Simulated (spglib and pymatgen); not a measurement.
**NaIn3 in P6₃/mmc**

Space group P6₃/mmc (No. 194); a = b = 6.573 Å, c = 5.448 Å, α = β = 90.00°, γ = 120.00°

```csv
atom,site,symmetry,x,y,z
Na,2d,-6m2,0.6667,0.3333,0.2500
In,6h,mm2,0.1635,0.3271,0.2500
```

All In atoms are moved by 0.15 Å along [111], the rest is kept.

**Question.** Which space group has the crystal after this change?

**Answer.** Monoclinic, point group m (order 2, from 24), Pearson symbol mS16. Geometry alone; nothing is said of energy. Sites in one of the equivalent settings:

Space group Cc (No. 9); a = 6.573 Å, b = 11.386 Å, c = 5.448 Å, α = 90.00°, β = 90.00°, γ = 90.00°

| atom | site | symmetry | x | y | z |
|---|---|---|---|---|---|
| Na | 4a | 1 | 0.0000 | 0.3333 | 0.2500 |
| In | 4a | 1 | 0.2629 | 0.0818 | 0.2676 |
| In | 4a | 1 | 0.2722 | 0.5818 | 0.2676 |
| In | 4a | 1 | 0.0176 | 0.1635 | 0.7676 |

Structure: Materials Project mp-864754, relaxed with DFT. Analysis: spglib and pymatgen, 0.01 Å.
